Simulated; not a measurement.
# SrTlBr2F (perovskite-derived) (P4/mmm): a band-gap study from PBE to G0W0 at the band limit, part 2 of 2

Wanted: the gap of SrTlBr2F (perovskite-derived) (P4/mmm) by functionals, hybrids and G0W0, carried to the basis limit, with what remains uncertain.

Density functionals, hybrids, G0W0, plane waves, PAW. Known limits of the many-body steps: not at the basis limit; no spin-orbit coupling; coarse k mesh.

So far. Step 4 (PBE+SOC): The gap stands −0.37 eV against PBE, and the valence top moves to (0.500, 0.500, 0.000). Step 5 (r2SCAN): The gap stands +0.45 eV against PBE.

## Step 6: HSE06

HSE06 mixes in a quarter of exact exchange at short range. Exchange couples all pairs of k points, which makes a full band path dear, so levels are read on the mesh and at chosen points.

This step: DFT, HSE06, plane waves, PAW.

Input file input.yaml:

```yaml
crystal:
  lattice:
    - [6.0522618723, 0.0, 0.0]
    - [0.0, 6.0522618723, 0.0]
    - [0.0, 0.0, 4.584386473]
  atoms:
    - { symbol: Tl, position: [0.0, 0.0, 0.0] }
    - { symbol: Sr, position: [0.5, 0.5, 0.5] }
    - { symbol: F, position: [0.5, 0.5, 0.0] }
    - { symbol: Br, position: [0.5, 0.0, 0.5] }
    - { symbol: Br, position: [0.0, 0.5, 0.5] }
kpoints:
  mp_grid: { grid: [4, 4, 4] }
  band_path:
    path:
      - [0.0, 0.0, 0.0]
      - [0.0, 0.5, 0.0]
      - [0.5, 0.5, 0.0]
      - [0.0, 0.0, 0.5]
      - [0.0, 0.5, 0.5]
      - [0.5, 0.5, 0.5]
    npoints: 1
hamiltonian:
  xc: hse06
scf:
  occupations: { method: fixed }
  n_extra_bands: 5
output:
  eigenvalues: true
```

Launch:

```sh
dft run input.yaml --threads 4 --pin off --max-ram 17510MiB --backend cpu --events-out ev --progress --plain --runs-dir out
```

Numbers of over 12 decimals in the logs are rounded to 6 here.

What it wrote:

```text
[...]
davidson cushion auto → on  (no smearing: the cushion is to keep the highest requested band from converging to the state above it; pin scf.eigensolver.cushion to override)
Crystal: 5 atoms, lattice volume = 167.925 Å³
Basis set: ecut = 420 eV, 3291 PW (Γ)
Bands: 27, of which v1, the nominal top of the filled ones, is band 22 counted from 1 (21 counted from 0)
Symmetry: 16 space group operations
[...]
k-points: 18 of 64
[...]
E sigma→0 (E₀):  -21380.499302 eV
Fermi energy:    1.071715 eV
[...]
--- Band table (eV; the first three rows and the last of 18) ---
  k-point 0: bands = [... 18 lower, 0.7235, 0.7667, 0.7667, 1.0335, 7.6860, 7.6860, 8.0422, 8.4329, ... 1 higher]
  k-point 1: bands = [... 18 lower, 0.7371, 0.7847, 0.8038, 0.8038, 6.2600, 6.9573, 6.9573, 8.2059, ... 1 higher]
  k-point 2: bands = [... 18 lower, 0.4704, 0.8583, 0.8583, 0.9722, 4.9729, 6.3886, 6.3886, 8.3967, ... 1 higher]
  k-point 17: bands = [... 18 lower, 0.0734, 0.3281, 0.3281, 1.0717, 7.0112, 7.6925, 7.6925, 9.2726, ... 1 higher]
[key lines of the parts left out:]
Free energy (F): -21380.499302 eV
```

Run time: 55 s. Hardware: 4 threads of Arm Neoverse V2, shared host; peak memory 4.2 GiB; 3.3 min of CPU time.

Numbers from this step:

| Item | Value |
| --- | --- |
| gap | 3.901 eV |
| valence top at | A |
| conduction bottom at | Z |
| least direct gap | 4.001 eV |

The gap stands +1.00 eV against PBE.

## Step 7: G0W0, 2×2×4 mesh, 126 empty bands, screening to 48 eV

G0W0 replaces the xc potential by the self-energy, built once from these orbitals. Only a window of levels is corrected, while the sums run over the empty bands that the input names.

This step: G0W0 on PBE, plane waves, PAW.

Input file input.yaml:

```yaml
crystal:
  lattice:
    - [6.0522618723, 0.0, 0.0]
    - [0.0, 6.0522618723, 0.0]
    - [0.0, 0.0, 4.584386473]
  atoms:
    - { symbol: Tl, position: [0.0, 0.0, 0.0] }
    - { symbol: Sr, position: [0.5, 0.5, 0.5] }
    - { symbol: F, position: [0.5, 0.5, 0.0] }
    - { symbol: Br, position: [0.5, 0.0, 0.5] }
    - { symbol: Br, position: [0.0, 0.5, 0.5] }
kpoints:
  mp_grid: { grid: [2, 2, 4] }
hamiltonian:
  xc: pbe
scf:
  occupations: { method: fixed }
gw:
  n_empty_bands: 126
  ecut_chi: 48
  qp_bands: [v2, c2]
  qp_kpoints: band_edges
  screening: { model: contour_deformation }
```

What it wrote:

```text
[...]
Crystal: 5 atoms, lattice volume = 167.925 Å³
Basis set: ecut = 420 eV, 3291 PW (Γ)
Bands: 27, of which v1, the nominal top of the filled ones, is band 22 counted from 1 (21 counted from 0)
Symmetry: 16 space group operations
[...]
k-points: 9 of 16
[...]
1    24      6.6414    -6.2580    -3.0316   -10.1857  0.8023     7.5545     7.5374  root
[...]
8    21      1.3191   -21.9200     3.7543   -16.9050  0.7527     0.0136     0.0584  root
     8    22      1.8861   -19.3047     2.7849   -15.5934  0.7636     0.9395     0.9597  root
     8    23      6.7061    -7.4098    -3.0558   -11.4120  0.7900     7.6748     7.6524  root
     8    24      7.3201    -7.1428    -3.1985   -11.3561  0.7852     8.3645     8.3349  root
[key lines of the parts left out:]
SCF converged after 6 iterations
Free energy (F): -21370.589955 eV
Fermi energy:    1.886099 eV
```

Wall time 11 s (4 threads); peak memory 0.64 GiB.

Numbers from this step:

```
bands summed                                 : 148
RPA ε∞ on this mesh (eigenvalues)            : 3.085, 3.396, 3.396
plane waves in the screening matrix          : 121
G0W0 gap on the mesh                         : 4.456 eV
k of the valence top                         : -0.5, -0.5, -0.5
k of the conduction bottom                   : 0, 0, -0.5
starting gap on the mesh                     : 2.893 eV
least direct G0W0 gap on the computed points : 4.689 eV
```

The gap on the mesh goes from 2.89 eV to 4.46 eV, a correction of +1.56 eV. Between the two edge states, bare exchange in place of the xc potential would open the gap by 7.15 eV, and correlation takes back 5.59 eV.

## Step 8: G0W0, 2×2×4 mesh, 501 empty bands, screening to 120 eV

Bands and screening cutoff are moved together, since each hides the error of the other.

input.yaml, as its differences from that of step 7:

```diff
@@ -18,4 +18,4 @@
 gw:
-  n_empty_bands: 126
-  ecut_chi: 48
+  n_empty_bands: 501
+  ecut_chi: 120.0
   qp_bands: [v2, c2]
```

What it wrote:

```text
[...]
Crystal: 5 atoms, lattice volume = 167.925 Å³
Basis set: ecut = 420 eV, 3291 PW (Γ)
Bands: 27, of which v1, the nominal top of the filled ones, is band 22 counted from 1 (21 counted from 0)
Symmetry: 16 space group operations
[...]
k-points: 9 of 16
[...]
SCF iter   1: F=—  HF=-21370.590011 eV  |F-HF|=—  |Δ(HF+E_count)|=         —  Δρ=1.06e-3  dr2=4.03e-3  ethr=1.77e-3  ⟨swp⟩=4.9  Hψ=1127  notcnv=0  defer=18
[...]
SCF iter   6: F=-21370.589955 eV  HF=-21370.589955 eV  |F-HF|=6.64e-9  |Δ(HF+E_count)|=   6.98e-7  Δρ=5.41e-6  dr2=4.97e-8  ethr=2.27e-10  ⟨swp⟩=10.7  Hψ=1354  notcnv=0
SCF 1 converged in 6 iterations: F = -21370.589955 eV  dr2 = 4.97e-8
[...]
G₀W₀ screening: q 1/9
[... further progress lines ...]
SCF converged after 6 iterations
Free energy (F): -21370.589955 eV
[...]
Internal energy: -21370.589955 eV  (E = F + TS)
E sigma→0 (E₀):  -21370.589955 eV
Fermi energy:    1.886099 eV
[...]
--- Band table (eV; the first three rows and the last of 9) ---
  k-point 0: bands = [... 18 lower, 1.5939, 1.6278, 1.6278, 1.8811, 7.3102, 7.3102, 7.6388, 8.0154, ... 1 higher]
  k-point 1: bands = [... 18 lower, 1.5867, 1.6044, 1.6526, 1.6526, 5.9910, 6.6414, 6.6414, 7.7838, ... 1 higher]
  k-point 2: bands = [... 18 lower, 1.3578, 1.7013, 1.7013, 1.7159, 4.7794, 6.1092, 6.1092, 7.9502, ... 1 higher]
  k-point 8: bands = [... 18 lower, 0.9554, 1.3191, 1.3191, 1.8861, 6.7061, 7.3201, 7.3201, 8.9603, ... 1 higher]
[...]
bands read: the sum over 523 bands ends inside a degenerate multiplet in 1 slot, whose members it reads at an even weight; the widest, k=6: bands 523 to 524 (counted from 1) at 1/2 each
[...]
0    21      1.6278   -20.0458     2.5891   -16.0411  0.7593     0.1605     0.2122  root
     0    22      1.8811   -19.3157     2.4914   -15.4326  0.7549     0.4373     0.4894  root
     0    23      7.3102    -7.0774    -3.5283   -11.3034  0.7828     8.0205     8.0078  root
     0    24      7.3102    -7.0774    -3.5283   -11.3034  0.7828     8.0205     8.0078  root
     1    21      1.6526   -19.6953     2.4899   -15.8011  0.7594     0.1973     0.2483  root
     1    22      1.6526   -19.6953     2.4899   -15.8011  0.7594     0.1973     0.2483  root
     1    23      5.9910    -5.9845    -3.2776    -9.7880  0.8065     6.5220     6.5169  root
     1    24      6.6414    -6.2580    -3.2973   -10.1857  0.8003     7.2797     7.2717  root
     2    21      1.7013   -19.6074     2.4499   -15.7643  0.7589     0.2580     0.3081  root
     2    22      1.7159   -18.6595     2.0521   -15.2078  0.7630     0.2650     0.3163  root
     2    23      4.7794    -5.2616    -3.0030    -8.6979  0.8187     5.2153     5.2126  root
     2    24      6.1092    -5.6509    -3.1571    -9.3930  0.8097     6.7001     6.6941  root
     3    21      1.7883   -18.9842     2.0796   -15.5674  0.7612     0.4063     0.4511  root
     3    22      1.7940   -19.3464     2.5259   -15.4235  0.7547     0.3441     0.3969  root
     3    23      5.7086    -5.5163    -3.1574    -9.1898  0.8156     6.2290     6.2248  root
     3    24      7.1228    -7.0320    -3.4535   -11.1497  0.7892     7.7972     7.7870  root
     4    21      1.3688   -20.4189     2.7507   -16.1975  0.7593    -0.1593    -0.1019  root
     4    22      1.8352   -19.6805     2.3997   -15.9071  0.7583     0.4129     0.4615  root
     4    23      6.4019    -6.4459    -3.2554   -10.2767  0.8040     6.9834     6.9773  root
     4    24      6.5081    -6.5448    -3.3172   -10.4465  0.7970     7.0998     7.0926  root
     5    21      1.3429   -19.7337     2.5553   -15.7084  0.7609    -0.1853    -0.1272  root
     5    22      1.6911   -20.4748     2.7878   -16.2687  0.7540     0.2180     0.2728  root
     5    23      5.8883    -7.0683    -3.1097   -10.6995  0.8013     6.4146     6.4099  root
     5    24      6.1922    -5.1677    -3.2602    -9.0067  0.8095     6.7770     6.7710  root
[...]
7    21      1.4910   -20.5934     3.0797   -16.0895  0.7489     0.0081     0.0667  root
     7    22      1.8675   -19.3149     2.3990   -15.5835  0.7549     0.4888     0.5351  root
     7    23      6.4268    -6.3584    -3.2578   -10.2083  0.8030     7.0255     7.0189  root
     7    24      6.4268    -6.3584    -3.2578   -10.2083  0.8030     7.0255     7.0189  root
     8    21      1.3191   -21.9200     3.5601   -16.9050  0.7444    -0.1992    -0.1358  root
     8    22      1.8861   -19.3047     2.3857   -15.5934  0.7550     0.5150     0.5605  root
     8    23      6.7061    -7.4098    -3.3850   -11.4120  0.7872     7.3319     7.3232  root
     8    24      7.3201    -7.1428    -3.5170   -11.3561  0.7829     8.0290     8.0163  root
```

Run time: 1.8 min. Hardware: 4 threads; peak memory 2.2 GiB; 6.9 min of CPU time.

This step gave:

```
bands summed                                 : 523
RPA ε∞ on this mesh (eigenvalues)            : 3.077, 3.380, 3.380
plane waves in the screening matrix          : 513
q-points in the mesh                         : 16
G0W0 gap on the mesh                         : 4.652 eV
k of the valence top                         : -0.5, -0.5, -0.5
k of the conduction bottom                   : 0, 0, -0.5
starting gap on the mesh                     : 2.893 eV
Z at the valence top                         : 0.7550
Z at the conduction bottom                   : 0.8187
least direct G0W0 gap on the computed points : 4.896 eV
```

Against the run with 2×2×4 mesh, 126 empty bands, screening to 48 eV, the gap moves by +0.20 eV.

Limits: finite bands, cutoff and mesh; no spin-orbit coupling; coarse k mesh. v1 is the top filled band, c1 the lowest empty one. Levels before and after the correction, in eV, zero at the valence-band top of each column:

```
           conduction bottom  valence top
Kohn-Sham               2.89         0.00
     G0W0               4.65         0.00
```

```
                         level  occupation  energy (eV)
Kohn-Sham        (0 0 -0.5) v2           2       -0.185
Kohn-Sham        (0 0 -0.5) v1           2       -0.170
Kohn-Sham        (0 0 -0.5) c1           0        2.893
Kohn-Sham        (0 0 -0.5) c2           0        4.223
Kohn-Sham  (-0.5 -0.5 -0.5) v2           2       -0.567
Kohn-Sham  (-0.5 -0.5 -0.5) v1           2        0.000
Kohn-Sham  (-0.5 -0.5 -0.5) c1           0        4.820
Kohn-Sham  (-0.5 -0.5 -0.5) c2           0        5.434
     G0W0        (0 0 -0.5) v2           2       -0.252
     G0W0        (0 0 -0.5) v1           2       -0.244
     G0W0        (0 0 -0.5) c1           0        4.652
     G0W0        (0 0 -0.5) c2           0        6.134
     G0W0  (-0.5 -0.5 -0.5) v2           2       -0.696
     G0W0  (-0.5 -0.5 -0.5) v1           2        0.000
     G0W0  (-0.5 -0.5 -0.5) c1           0        6.763
     G0W0  (-0.5 -0.5 -0.5) c2           0        7.456
```

How the two edges are built up, in eV (the quasiparticle level is the starting level plus Σx plus Σc less Vxc):

```
      run               edge  start      Σx     Σc     Vxc     Z    QP
148 bands        valence top   1.89  -19.30   2.78  -15.59  0.76  0.96
148 bands  conduction bottom   4.78   -5.26  -2.80   -8.70  0.82  5.42
523 bands        valence top   1.89  -19.30   2.39  -15.59  0.76  0.56
523 bands  conduction bottom   4.78   -5.26  -3.00   -8.70  0.82  5.21
```

## Step 9: The ladder

Times are wall times on 4 threads of Arm Neoverse V2, shared host, good to a factor of about two. G0W0 rows are gaps on the mesh, lowered by the amount that the mesh misses the start's edges, a rough step that assumes the same correction there.

```
                     level  gap (eV)  least direct gap (eV)     time
                       PBE      2.90                   3.07    4.3 s
                   PBE+SOC      2.53                   2.62     15 s
                    r2SCAN      3.35                   3.50    4.5 s
                     HSE06      3.90                   4.00     55 s
G0W0@PBE (126 empty bands)      4.46                      -     11 s
G0W0@PBE (501 empty bands)      4.65                      -  1.8 min
```

## Step 10: Adding up the best estimate

```
                                                                   term      eV  running total (eV)
                                             G0W0 on the mesh, top rung   4.652               4.652
to the limit, by a line in one over the bands through the two top rungs  +0.078               4.730
                                            spin-orbit change, from PBE  −0.371               4.359
```

## Step 11: Summary of results

```yaml
pbe_gap: 2.90 eV, indirect
hse06: 3.90 eV
g0w0_top_rung_on_the_mesh: 4.65 eV
best_estimate_g0w0_pbe_with_spin_orbit_change: 4.36 eV
gw_settings_of_the_top_rung: 2×2×4 mesh, 501 empty bands, screening to 120 eV
known_limits: one-shot GW, static lattice; one k mesh, untested; coarse k mesh
```

In words: The best estimate for G0W0@PBE is 4.36 eV, indirect by PBE+SOC, against 2.53 eV at the start (both with spin-orbit coupling). The limit rests on the two highest rungs, unchecked by another pair. Among the functionals HSE06 comes nearest: −0.83 eV from the estimate without its spin-orbit term (4.73 eV). The coupling also moves a band edge to another k point, so its change of the gap does not carry over to G0W0 exactly. All runs took 3.6 min, 56 % of it in G0W0. The 2×2×4 mesh is coarse for this cell (its supercell is 12 Å along the shortest edge). The RPA ε∞ on it, from the PBE start, is 3.08 and 3.38; such meshes misread the long-range screening, most where the gap is narrow.

[Paths, hosts, dates, memory and timing lines, banners, echoed tables and standing remarks are left out of the program output.]

[Logs are printed without paths, hosts, clocks, repeated set-up lines and the standing remarks that a program may print on its own settings, such as how far it seeks lower states.]

[Runs of the session that timed out or met a known fault of the program may be left out.]

[Cells called generated may have been cut or substituted from an entry of the Crystallography Open Database or the Materials Project.]

[Hosts, paths, dates, database ids (printed as entryN), source tags and the programs' standing remarks are cut or masked in the printed files.]
